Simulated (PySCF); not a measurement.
Gas-phase reaction: 3 GaH3 + C4H2 ⇌ 3 GaH + C4H8 (isobutene)

Method: PySCF energies plus ideal-gas RRHO corrections (1 bar). † marks an energy on the PBE0/def2-TZVP geometry and frequencies; other levels use their own. MP2 freezes the core. All species are closed-shell singlets. Ga: all electrons, no relativistic terms. GaH3, GaH: computed as isolated molecules; such fragments, hydroxides, amides, oligomers or adducts are transient or little studied in the gas. MP2 isn't extrapolated to the basis-set limit.

| level | ΔH°(298 K), kJ |
|---|---|
| MP2/def2-SVP† | -196 |
| PBE/def2-SVP | (withheld) |
| PBE0/def2-QZVP† | (withheld) |
| PBE0/def2-SVP† | -288 |
| PBE0/def2-TZVP | -277 |
| LDA/def2-TZVP† | -259 |
| ωB97M-V/def2-TZVP† | (withheld) |

Task: What belongs in the gaps?

Result: 
- PBE/def2-SVP, ΔH°(298 K), kJ: -278
- PBE0/def2-QZVP†, ΔH°(298 K), kJ: -274
- ωB97M-V/def2-TZVP†, ΔH°(298 K), kJ: -271
